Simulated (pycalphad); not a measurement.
# Effect of W content in Al-W

Computed with pycalphad from the COST 507 light-alloy database (1999), at 1 atm. The data set is of 1999 and partly superseded. Phase fractions are per mole of atoms.

**Question.** One of these alloys has its liquidus at 1108 K, its solidus at 934 K, and holds fcc 0.98, AL12W 0.02 at 690 K. Which?
A. Al-0.49W (at.%)
B. Al-0.66W (at.%)
C. Al-0.16W (at.%)

**Answer.** C, Al-0.16W (at.%). The others: Al-0.49W (at.%), liquidus 1229, solidus 934; Al-0.66W (at.%), liquidus 1266, solidus 934

Database names, with the compositions (at.%) that they take in these runs: AL12W: Al 92 W 8.
